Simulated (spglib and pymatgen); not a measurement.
# BaGdCl5 in C2/c

Space group C2/c (No. 15); a = 5.543 Å, b = 19.361 Å, c = 6.873 Å, α = 90.00°, β = 93.07°, γ = 90.00°

| atom | site | symmetry | x | y | z |
|---|---|---|---|---|---|
| Ba | 4e | 2 | 0.0000 | 0.6723 | 0.2500 |
| Gd | 4e | 2 | 0.0000 | 0.0768 | 0.7500 |
| Cl | 4e | 2 | 0.0000 | 0.3730 | 0.2500 |
| Cl | 8f | 1 | 0.2432 | 0.0322 | 0.0974 |
| Cl | 8f | 1 | 0.0077 | 0.1885 | 0.4981 |

Question: How many optical modes are there at Γ, of which symmetry, and which show in IR and Raman spectra?

Answer: Point group 2/m, 14 atoms in the primitive cell, 42 modes. Γ = 9Ag + 12Bg + 9Au + 12Bu. Acoustic: Au + 2Bu. IR active: 8Au + 10Bu. Raman active: 9Ag + 12Bg. Silent: none. (Labels as in phonopy's character tables, standard setting.)

Coordinates from mp-29538 of the Materials Project (computed, not measured). By spglib and pymatgen, symprec 0.01 Å.
